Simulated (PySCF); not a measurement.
Gas-phase reaction: 3 Br₂ + 4 BH + 2 F → 2 BBr₃ + 2 BH₂F

Method: PySCF energies plus ideal-gas RRHO corrections (1 bar). † marks an energy on the PBE0/def2-TZVP geometry and frequencies; other levels use their own. MP2 and CCSD(T) freeze the core. Open shells (unrestricted): F (multiplicity 2, electronic degeneracy 6); the rest are closed-shell singlets. Spin-orbit splitting is ignored; it lowers the true energy and changes the entropy of F. B3LYP is the form with VWN-RPA correlation. Br: all electrons, no relativistic terms. BH₂F: computed as isolated molecules; such fragments, hydroxides, amides, oligomers or adducts are transient or little studied in the gas. MP2 isn't extrapolated to the basis-set limit; its ΔH°(298 K) is -3293.3 kJ in def2-SVP and -3265.3 kJ in def2-TZVPP. CCSD(T) isn't extrapolated to the basis-set limit; its ΔH°(298 K) is -3050.2 kJ in def2-SVP and -3023.8 kJ in def2-TZVPP. The harmonic model lacks anharmonicity and excited electronic states, which grow with temperature; levels with a mode under 35 cm⁻¹ are left out.

```tsv
level	ΔE electronic, kJ	ΔH°(298 K), kJ	ΔS°(298 K), J/K	ΔG°(1400 K), kJ
B3LYP/def2-TZVP†	-3105	-3041	-650	-2108
BLYP/def2-TZVP†	-3074	-3011	-650	-2077
CCSD(T)/def2-TZVPP†	-3087	-3024	-650	-2091
HF/def2-TZVP†	-2728	-2665	-650	-1731
M06-2X/def2-TZVP†	-3172	-3108	-650	-2175
MP2/def2-SVP†	-3357	-3293	-650	-2360
PBE0/def2-SVP†	-3324	-3261	-650	-2327
PBE0/def2-TZVP	-3218	-3154	-650	-2221
LDA/def2-TZVP†	-3601	-3537	-650	-2604
ωB97X-V/def2-TZVP†	-3174	-3110	-650	-2177
```
ΔH° is lowest at LDA/def2-TZVP† and highest at HF/def2-TZVP†. No reference value is set beside these.
